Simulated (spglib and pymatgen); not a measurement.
```cif
data_Ag4Hg4I4S4
_chemical_formula_sum 'Ag4 Hg4 S4 I4'
_space_group_name_H-M_alt 'Pmma'
_space_group_IT_number 51
_space_group_name_Hall '-P 2a 2a'
_cell_length_a 10.19799
_cell_length_b 4.60179
_cell_length_c 10.04913
_cell_angle_alpha 90.000
_cell_angle_beta 90.000
_cell_angle_gamma 90.000
loop_
_atom_site_label
_atom_site_type_symbol
_atom_site_symmetry_multiplicity
_atom_site_Wyckoff_symbol
_atom_site_fract_x
_atom_site_fract_y
_atom_site_fract_z
_atom_site_occupancy
Ag1 Ag 4 i 0.07501 0.00000 0.20967 1
Hg1 Hg 2 f 0.75000 0.50000 0.23977 1
Hg2 Hg 2 d 0.50000 0.50000 0.50000 1
S1 S 4 j 0.01668 0.50000 0.73800 1
I1 I 2 e 0.25000 0.00000 0.46121 1
I2 I 2 e 0.75000 0.00000 0.00581 1
```

Do the factor-group analysis of the Γ-point phonons.

Point group mmm, 16 atoms in the primitive cell, 48 modes. Γ = 7Ag + 2B1g + 7B2g + 5B3g + 3Au + 9B1u + 6B2u + 9B3u. Acoustic: B1u + B2u + B3u. IR active: 8B1u + 5B2u + 8B3u. Raman active: 7Ag + 2B1g + 7B2g + 5B3g. Silent: 3Au. (Labels as in phonopy's character tables, standard setting.)

Structure: Materials Project mp-558446, relaxed with DFT. Analysis: spglib and pymatgen, 0.01 Å.
